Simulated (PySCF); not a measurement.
PySCF job for GeH8N2Si, SMILES N[SiH2][NH][GeH3], IEF-PCM-M06-2X/def2-SVP. Geometry optimised at B3LYP-D3(BJ)/def2-SVP. The structure was generated by enumeration, and PubChem lists no compound with its InChIKey, so it may never have been made. The values are those of a single conformer.

```python
import numpy as np
from pyscf import gto, scf, dft
from pyscf.solvent import pcm

mol = gto.M(
    atom='''
    Si    1.67219139    0.26547187   -0.35818158
    N     2.80109203    0.46077208    0.93777443
    N     0.24131174   -0.51262129    0.24026425
    Ge   -1.53171470   -0.13739645   -0.11087334
    H     2.44286419   -0.50743232   -1.38123664
    H     1.15909537    1.51129643   -1.00971925
    H     2.58087547    1.02466712    1.75284118
    H     3.79898093    0.44406188    0.75394198
    H     0.39409062   -1.35545373    0.79129386
    H    -2.34411282   -0.36453997    1.18355937
    H    -2.11389599   -1.04433388   -1.22223111
    H    -1.61053321    1.33475938   -0.55223116
    ''',
    basis='def2-SVP',
    charge=0,
    spin=0,
    max_memory=1600,
    verbose=3,
)
mf = dft.RKS(mol, xc='m06-2x').density_fit(auxbasis='def2-universal-jkfit')
mf.grids.level = 4
mf.conv_tol = 1e-9
mf.max_cycle = 100
mf.kernel()
res = {}
for name, eps in {'water': 78.355, '2-propanol': 19.264, 'acetone': 20.493}.items():
    s = mf.PCM()
    s.with_solvent.method, s.with_solvent.eps, s.with_solvent.lebedev_order = 'IEF-PCM', eps, 29
    s.kernel(mf.make_rdm1())
    res[name] = (s.e_tot, eps, s.dip_moment(), s.mo_energy, s.converged)
    print(f'{name}: electrostatic solvation free energy {(s.e_tot - mf.e_tot) * 627.509474:.3f} kcal/mol')
```

Output:

```
converged SCF energy = -2480.35239948245

WARN: PCM is an experimental feature. It is still in testing.
Features and APIs may be changed in the future.

converged SCF energy = -2480.35808346835
Dipole moment(X, Y, Z, Debye):  0.72506,  0.01613,  1.45610
water: electrostatic solvation free energy -3.567 kcal/mol

WARN: PCM is an experimental feature. It is still in testing.
Features and APIs may be changed in the future.

converged SCF energy = -2480.35771234187
Dipole moment(X, Y, Z, Debye):  0.71954,  0.02103,  1.43496
2-propanol: electrostatic solvation free energy -3.334 kcal/mol

WARN: PCM is an experimental feature. It is still in testing.
Features and APIs may be changed in the future.

converged SCF energy = -2480.35774110844
Dipole moment(X, Y, Z, Debye):  0.71997,  0.02066,  1.43660
acetone: electrostatic solvation free energy -3.352 kcal/mol
```

Self-consistency was reached.

Cost: roughly 2.2 core-minutes.
